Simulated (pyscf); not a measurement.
# Routes from H₃Si–O–SnH₃ + methanol (H₃C–OH)

Candidate steps break at most two bonds and form at most two. Each was searched with GFN2-xTB (tblite) first. PySCF, gas phase, ωB97X-D3(BJ)/def2-SVP geometries. Energies: ωB97M-D3(BJ)/def2-TZVP, kcal/mol, from the separated reactants, singlet surface; ΔG‡ with ideal gas, 1 atm, RRHO with modes under 100 cm⁻¹ raised to 100, one conformer, R ln 2 for chiral ones without a mode under 150 cm⁻¹.

| products | type | ΔE‡ | ΔE | ΔG‡ 298 K | ΔG‡ 900 K | ν‡ (cm⁻¹) |
|---|---|---|---|---|---|---|
| HO–SiH₃ + H₃C–O–SnH₃ | four-centre exchange | 8.9 | +5.0 | 19.3 | 43.0 | 705i |
| H₃C–O–SiH₃ + HO–SnH₃ | four-centre exchange | 20.5 | +3.9 | 31.6 | 56.3 | 685i |

Row 1: On the reactant side the descent ends in a bound adduct (not fully relaxed), 8.5 kcal/mol under the separated species and 16.5 kcal/mol under the saddle at ωB97X-D3(BJ)/def2-TZVP. On the product side the descent ends in a bound adduct, 9.4 kcal/mol under the separated species and 11.7 kcal/mol under the saddle at ωB97X-D3(BJ)/def2-TZVP. Row 2: On the reactant side the descent ends in a complex, 5.6 kcal/mol under the separated species and 25.8 kcal/mol under the saddle at ωB97X-D3(BJ)/def2-TZVP. On the product side the descent ends in a complex (not fully relaxed), 4.8 kcal/mol under the separated species and 20.1 kcal/mol under the saddle at ωB97X-D3(BJ)/def2-TZVP. 

Plain bond fissions and candidates not yet searched are not listed, and one of them may be faster. Each barrier is that of the saddle found; lower ones may exist. Elements past Kr carry the def2 core potentials, without spin-orbit coupling.
